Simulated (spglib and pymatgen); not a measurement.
Space group Fm-3m (No. 225); a = b = c = 6.6124 Å, α = β = γ = 90.00°

```
atom  site  symmetry       x       y       z
----  ----  --------  ------  ------  ------
Li      8c      -43m  0.2500  0.2500  0.2500
Li      4b      m-3m  0.5000  0.5000  0.5000
Cd      4a      m-3m  0.0000  0.0000  0.0000
```

Task: How many optical modes are there at Γ, of which symmetry, and which show in IR and Raman spectra?

Result: Point group m-3m, 4 atoms in the primitive cell, 12 modes. Γ = T2g + 3T1u. Acoustic: T1u. IR active: 2T1u. Raman active: T2g. Silent: none. (Labels as in phonopy's character tables, standard setting.)

Task: Can this crystal be polar, piezoelectric or chiral, and how many independent tensor components has it?

Result: 
| Quantity | Result |
|---|---|
| Point group | m-3m |
| Centre of inversion | yes |
| Chiral (Sohncke) group | no |
| Spontaneous polarisation | forbidden |
| Dielectric tensor | 1 independent; non-zero ε11, ε22, ε33 |
| Piezoelectric tensor | all zero |
| Elastic tensor | 3 independent; non-zero C11, C12, C13, C22, C23, C33, C44, C55, C66 |

(Cartesian frame: a along x, b in the xy plane; Voigt indices.)

Coordinates from mp-867343 of the Materials Project (computed, not measured). By spglib and pymatgen, symprec 0.01 Å.
